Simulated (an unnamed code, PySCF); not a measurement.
Gas-phase reaction in SMILES: C[Si](C)(F)F → [CH2][Si](C)(F)F + H atom (the C-H bond at the site shown breaks; other sites are not compared here)
Each molecule is optimised on its own at B3LYP-D3(BJ)/def2-TZVP (unnamed code), one conformer each, not searched for the lowest. Frequencies are from the unnamed code or PySCF.
Geometry of the first species:
```
Si
F 1 1.6020
F 1 1.6020 2 105.85
C 1 1.8491 2 108.73 3 -116.66
H 4 1.0915 1 110.71 2 57.40
H 4 1.0919 5 108.11 1 121.60
H 4 1.0919 5 108.11 6 116.79
C 1 1.8491 2 108.73 3 116.66
H 8 1.0915 1 110.71 2 -57.40
H 8 1.0919 9 108.11 1 -121.60
H 8 1.0919 9 108.11 10 -116.79
```
Charge 0, spin multiplicity 1.

Wanted: bond dissociation energy (enthalpy at 298 K, with B3LYP-D3(BJ) rigid-rotor harmonic-oscillator terms), in eV. Cores are frozen in the correlated levels unless marked. UHF or UKS for open shells. Spin-orbit coupling is left out. Non-relativistic. Basis-set limits of correlation are two-point, X^-3; Hartree-Fock from the larger set.

CCSD(T)/CBS(cc-pV(T+d)Z,cc-pV(Q+d)Z) (unnamed code) gives 4.44 eV.

Problem. Another calculation gave 4.31 eV. Which level was it?
A. wB97M-V/def2-TZVPD (unnamed code)
B. PBE/def2-TZVPD (unnamed code)
C. SVWN5/def2-TZVPD (unnamed code)

Solution. B, PBE/def2-TZVPD (unnamed code). The others give 4.88 (SVWN5), 4.44 (wB97M-V) eV.
